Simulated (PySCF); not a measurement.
Gas-phase reaction: 2 HCN + 2 H2 → 2 N + C2H6

Method: PySCF energies (xtb for GFN2) plus ideal-gas RRHO corrections (1 bar). Table values come from the NASA 1993 polynomials. † marks an energy on the PBE0/def2-TZVP geometry and frequencies; other levels use their own. MP2 and CCSD(T) freeze the core. 6-31G* has spherical d functions here. Open shells (unrestricted): N (multiplicity 4); the rest are closed-shell singlets. GFN2 has no spin-polarisation term. MP2 isn't extrapolated to the basis-set limit. CCSD(T) isn't extrapolated to the basis-set limit.

```csv
level,"ΔH°(298 K), kJ"
table,591.5
CCSD(T)/def2-SVP†,497.9
CCSD(T)/def2-TZVPP†,549.2
GFN2-xTB,1170.2
HF/6-31G*,58.5
M06-2X/def2-TZVP†,…
MP2/def2-SVP†,…
PBE0/def2-SVP†,514.3
LDA/def2-TZVP†,…
ωB97M-V/def2-TZVP†,594.2
ωB97X-V/def2-TZVP†,…
```

### Question
Complete the blanks.

### Answer

- M06-2X/def2-TZVP†, ΔH°(298 K), kJ: 588.3
- MP2/def2-SVP†, ΔH°(298 K), kJ: 546.1
- LDA/def2-TZVP†, ΔH°(298 K), kJ: 686.2
- ωB97X-V/def2-TZVP†, ΔH°(298 K), kJ: 575.4
